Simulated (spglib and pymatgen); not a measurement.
```
CELL_PARAMETERS angstrom
      0.00000     4.29863     4.29863
      4.29863     0.00000     4.29863
      4.29863     4.29863     0.00000
ATOMIC_POSITIONS crystal
  Ba 0.25000 0.25000 0.25000
  Ba 0.75000 0.75000 0.75000
  Gd 0.50000 0.50000 0.50000
  Ta 0.00000 0.00000 0.00000
  O  0.76587 0.23413 0.23413
  O  0.23413 0.76587 0.76587
  O  0.23413 0.76587 0.23413
  O  0.76587 0.23413 0.76587
  O  0.23413 0.23413 0.76587
  O  0.76587 0.76587 0.23413
```

Task: Compute the reciprocal basis b1, b2, b3 (a_i·b_j = 2π δ_ij).

Result: rows in 1/Å:
```
-0.7308   0.7308   0.7308
 0.7308  -0.7308   0.7308
 0.7308   0.7308  -0.7308
```

Zone volume 1.561 Å⁻³.

Task: Reduce the Γ-centred 9×9×9 Monkhorst–Pack mesh by symmetry and time reversal: how many points are left?

Result: 35 of 729.

Coordinates from mp-1205547 of the Materials Project (computed, not measured). (spglib and pymatgen; tolerance 0.01 Å.)
